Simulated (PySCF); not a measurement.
trifluoroiodomethane (CF₃I), singlet, at a GFN2-xTB geometry (all electrons, no relativity); B3LYP/3-21G in PySCF.

PySCF was given this input:
```python
from pyscf import gto, scf, dft

mol = gto.M(
    atom='''
F    -1.66535810    1.18875203   -0.23640787
C    -1.18219702   -0.02355094   -0.03090795
F    -1.66741670   -0.47662579    1.11129972
F    -1.60546198   -0.81050249   -1.00399960
I     0.97240214    0.01937154    0.02542297
''',
    basis='3-21g',
    verbose=4,
)

mf = dft.RKS(mol)
mf.xc = 'b3lyp'
mf.kernel()
```

It wrote (shortened):

```
PySCF version 2.14.0

[INPUT] verbose = 4
[INPUT] num. atoms = 5
[INPUT] num. electrons = 86
[INPUT] charge = 0
[INPUT] spin (= nelec alpha-beta = 2S) = 0
[INPUT] symmetry False subgroup None
[INPUT] Mole.unit = angstrom
[INPUT] Symbol           X                Y                Z      unit          X                Y                Z       unit  Magmom
[INPUT]  1 F     -1.665358100000   1.188752030000  -0.236407870000 AA   -3.147070708326   2.246415766721  -0.446746127992 Bohr   0.0
[INPUT]  2 C     -1.182197020000  -0.023550940000  -0.030907950000 AA   -2.234028593077  -0.044504826576  -0.058407560572 Bohr   0.0
[INPUT]  3 F     -1.667416700000  -0.476625790000   1.111299720000 AA   -3.150960898526  -0.900692207004   2.100052113106 Bohr   0.0
[INPUT]  4 F     -1.605461980000  -0.810502490000  -1.003999600000 AA   -3.033883445602  -1.531627729378  -1.897284273173 Bohr   0.0
[INPUT]  5 I      0.972402140000   0.019371540000   0.025422970000 AA    1.837573727541   0.036606905211   0.048042450573 Bohr   0.0

nuclear repulsion = 464.344940834001
number of shells = 33
number of NR pGTOs = 141
number of NR cGTOs = 67
basis = 3-21g
ecp = {}

******** <class 'pyscf.dft.rks.RKS'> ********
method = RKS
initial guess = minao
damping factor = 0
level_shift factor = 0
DIIS = <class 'pyscf.scf.diis.CDIIS'>
diis_start_cycle = 1
diis_space = 8
diis_damp = 0
SCF conv_tol = 1e-09
SCF conv_tol_grad = None
SCF max_cycles = 50
direct_scf = True
direct_scf_tol = 1e-13
XC library pyscf.dft.libxc version 7.1.2
    S. Lehtola, C. Steigemann, M. J. T. Oliveira, and M. A. L. Marques,  SoftwareX 7, 1–5 (2018)
XC functionals = b3lyp
    P. J. Stephens, F. J. Devlin, C. F. Chabalowski, and M. J. Frisch,  J. Phys. Chem. 98, 11623 (1994)
radial grids:
    Treutler-Ahlrichs [JCP 102, 346 (1995); DOI:10.1063/1.469408] (M4) radial grids

becke partition: Becke, JCP 88, 2547 (1988); DOI:10.1063/1.454033
pruning grids: <function nwchem_prune>
grids dens level: 3
symmetrized grids: False
atomic radii adjust function: <function treutler_atomic_radii_adjust>
small_rho_cutoff = 0
Set gradient conv threshold to 3.16228e-05
Initial guess from minao.
tot grids = 78864
init E= -7208.9104238129
  HOMO = -0.332423779783308  LUMO = -0.0727774433175812  gap/eV = 7.06534
cycle= 1 E= -7225.58656866678  delta_E= -16.7  |g|= 0.955  |ddm|= 2.51
  HOMO = -0.269065160285608  LUMO = -0.133766133356671  gap/eV = 3.68167
cycle= 2 E= -7225.29230161013  delta_E= 0.294  |g|= 1.61  |ddm|= 2.02
  HOMO = -0.280544006370102  LUMO = -0.0612923155345921  gap/eV = 5.96614
cycle= 3 E= -7225.78395476157  delta_E= -0.492  |g|= 0.0562  |ddm|= 1.24
  HOMO = -0.281954083792587  LUMO = -0.0652290099811266  gap/eV = 5.89739
cycle= 4 E= -7225.78404974075  delta_E= -9.5e-05  |g|= 0.0341  |ddm|= 0.0877
  HOMO = -0.283637275723562  LUMO = -0.0622290350284906  gap/eV = 6.02483
cycle= 5 E= -7225.78436551623  delta_E= -0.000316  |g|= 0.00436  |ddm|= 0.0592
  HOMO = -0.282586456541392  LUMO = -0.0615783962732737  gap/eV = 6.01394
cycle= 6 E= -7225.78437186255  delta_E= -6.35e-06  |g|= 0.000315  |ddm|= 0.0102
  HOMO = -0.282666748433142  LUMO = -0.0616347019547998  gap/eV = 6.01459
cycle= 7 E= -7225.7843718975  delta_E= -3.5e-08  |g|= 3.12e-05  |ddm|= 0.000647
  HOMO = -0.282665691677469  LUMO = -0.0616302094290884  gap/eV = 6.01468
cycle= 8 E= -7225.78437189789  delta_E= -3.87e-10  |g|= 2.47e-06  |ddm|= 8.36e-05
  HOMO = -0.282665493604686  LUMO = -0.0616305511306727  gap/eV = 6.01467
Extra cycle  E= -7225.78437189789  delta_E= -3.64e-12  |g|= 2.65e-06  |ddm|= 1.43e-05
converged SCF energy = -7225.78437189789
```
